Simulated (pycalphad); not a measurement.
CALPHAD calculation (pycalphad, COST 507 light-alloy database (1999)), 1 atm. These are 1990s assessments: newer ones move some temperatures and phases. Amounts are mole fractions of atoms. Diffusion is slow at the low end, where real alloys seldom reach equilibrium.

Question: Give the equilibrium state of W-34Ti (at.%) at 2452 °C.

Answer: BCC_A2, fraction 0.750, with 19.5 Ti at.%; LIQUID, fraction 0.250, with 77.5 Ti at.%.

Question: Give the equilibrium state of W-34Ti (at.%) at 502 °C.

Answer: BCC_A2, fraction 0.848, with 22.2 Ti at.%; HCP_A3, fraction 0.152, with 99.97 Ti at.%.

BCC_A2 is bcc; HCP_A3 is hcp.
